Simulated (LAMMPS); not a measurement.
Size series of Pd (fcc), shape icosahedron, heated in steps.

Method: classical MD, pair style eam, the elements' _u3.eam files (universal-3 set of Foiles, Baskes and Daw) (LAMMPS).

```
atoms  energy above bulk (eV/atom)
-----  ---------------------------
55                           0.669
147                          0.478
561                          0.306
923                          0.260
```

**Question.** Fit a straight line, y = a + b x^(-1/3), to these rows (x is the first column, y the second) and predict the run at x = 309.

**Answer.** Least squares gives a = -0.0032618 and b = 2.552. At x = 309 the fit predicts 0.374 eV/atom. The run itself gave 0.372 eV/atom, so the fit is 0.59 % high.
